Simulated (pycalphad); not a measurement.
Effect of Al content in Cu-Al

All values are pycalphad results on the COST 507 light-alloy database (1999) (1 atm), not direct measurements. These are 1990s assessments: newer ones move some temperatures and phases. Amounts are mole fractions of atoms. Kinetics are ignored, which matters at the lower temperatures.

```json
[
 {"alloy": "Cu-0.166Al (wt.%)", "liquidus (K)": "1358", "first solid": "fcc", "solidus (K)": "1358", "phases at 620 K": "fcc 1.00"},
 {"alloy": "Cu-0.6597Al (wt.%)", "liquidus (K)": "1359", "first solid": "fcc", "solidus (K)": "1359", "phases at 620 K": "fcc 1.00"},
 {"alloy": "Cu-1.331Al (wt.%)", "liquidus (K)": "1359", "first solid": "fcc", "solidus (K)": "1359", "phases at 620 K": "fcc 1.00"},
 {"alloy": "Cu-2.712Al (wt.%)", "liquidus (K)": "1356", "first solid": "fcc", "solidus (K)": "1355", "phases at 620 K": "fcc 1.00"}
]
```
